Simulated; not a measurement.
Unnamed-code run on Ni₃Si (P4mm, 4 atoms in the cell): self-consistent single point.

Method: PBE (plane waves, PAW; the unnamed code).

```xyz
4
Lattice="3.5276 0.0000 0.0000 0.0000 3.5276 0.0000 0.0000 0.0000 3.5276" Properties=species:S:1:pos:R:3 pbc="T T T"
Si     0.0000     0.0000     0.0500
Ni     0.0000     1.7638     1.7638
Ni     1.7638     0.0000     1.7638
Ni     1.7638     1.7638     0.0000
```

Reference input (self-consistent single point, DFT, PBE, plane waves, default PAW files): basis.ecutwfc = 420 eV; kpoints.mp_grid.grid = 9 9 9; hamiltonian.xc = pbe; hamiltonian.pseudopotentials = {kind: paw} (the program's default PAW files); scf.occupations.method = gaussian; scf.occupations.width = 0.1 eV. This run's input differs from it in these lines:

Input for the unnamed code:
```diff
@@ -18,3 +18,3 @@
 scf:
-  occupations: { method: gaussian, width: 0.1 }
+  occupations: { method: gaussian, width: 0.05 }
 output:
```

The program printed (abridged):

```
SCF iter   1: F=—  HF=-18156.787298 eV  |F-HF|=—  |Δ(HF+E_count)|=         —  Δρ=3.76e-3  dr2=5.76e-3  ethr=1.77e-3  ⟨swp⟩=5.3  Hψ=9418  notcnv=0
all-band conjugate gradients solve this SCF's bands
preconditioner: auto → Kerker (q_TF=auto, 2.858 Å⁻¹)
SCF iter   2: F=—  HF=-18156.787253 eV  |F-HF|=—  |Δ(HF+E_count)|=   4.53e-5  Δρ=2.00e-3  dr2=1.99e-3  ethr=9.93e-6  ⟨swp⟩=2.0  Hψ=5042  notcnv=0  defer=3
SCF iter   3: F=—  HF=-18156.786880 eV  |F-HF|=—  |Δ(HF+E_count)|=   3.72e-4  Δρ=9.37e-4  dr2=4.19e-4  ethr=3.43e-6  ⟨swp⟩=2.5  Hψ=3581  notcnv=0  defer=3
SCF iter   4: F=—  HF=-18156.786800 eV  |F-HF|=—  |Δ(HF+E_count)|=   7.98e-5  Δρ=2.89e-4  dr2=5.66e-5  ethr=7.22e-7  ⟨swp⟩=2.1  Hψ=3407  notcnv=0  defer=3
SCF iter   5: F=—  HF=-18156.786691 eV  |F-HF|=—  |Δ(HF+E_count)|=   1.09e-4  Δρ=6.64e-5  dr2=1.40e-6  ethr=9.75e-8  ⟨swp⟩=2.0  Hψ=3312  notcnv=0  defer=3
SCF iter   6: F=-18156.786691 eV  HF=-18156.786691 eV  |F-HF|=4.52e-8  |Δ(HF+E_count)|=   2.80e-8  Δρ=1.35e-5  dr2=8.29e-8  ethr=1.72e-10  ⟨swp⟩=6.9  Hψ=12842  notcnv=0
SCF 1 converged in 6 iterations: F = -18156.786691 eV  dr2 = 8.29e-8
Free energy (F): -18156.786691 eV
Internal energy: -18156.784231 eV  (E = F + TS)
E sigma→0 (E₀):  -18156.785461 eV
Entropy (-TS):   -0.002460 eV (-0.615 meV/atom)
Fermi energy:    17.110269 eV
--- Forces (eV/Å), atoms counted from 1 ---
  atom   1  Si    -0.00000000     0.00000000    -0.22811027
  atom   2  Ni    -0.00000000     0.00000000     0.12317114
  atom   3  Ni     0.00000000     0.00000000     0.12317114
  atom   4  Ni     0.00000000     0.00000000    -0.01822295
--- Stress (GPa, compression-positive) ---
       -3.613825       0.000000      -0.000000
        0.000000      -3.613825       0.000000
       -0.000000       0.000000      -3.560269
  P = ⅓ Tr σ = -3.5960 GPa (-35.960 kbar)
  The stress holds the Pulay correction. Without it, at fixed plane waves, as pw.x and ABINIT print it: P = -3.6463 GPa
```

The run converged in 6 iterations. Against the reference run the free energy rises by 1.0 meV/atom, the pressure moves little (-3.58 to -3.60 GPa) and the largest force hardly changes (0.229 to 0.228 eV/Å).

The starting cell has typed, rounded lattice constants, without a prior relaxation at this level. Its lattice was rescaled by up to half a per cent. One atom was moved a little off its site on purpose. Spin polarisation is off. With a pressure of about -4 GPa the cell is away from its equilibrium volume at this level. The unnamed code's pressure includes its estimate of the finite-basis (Pulay) stress.
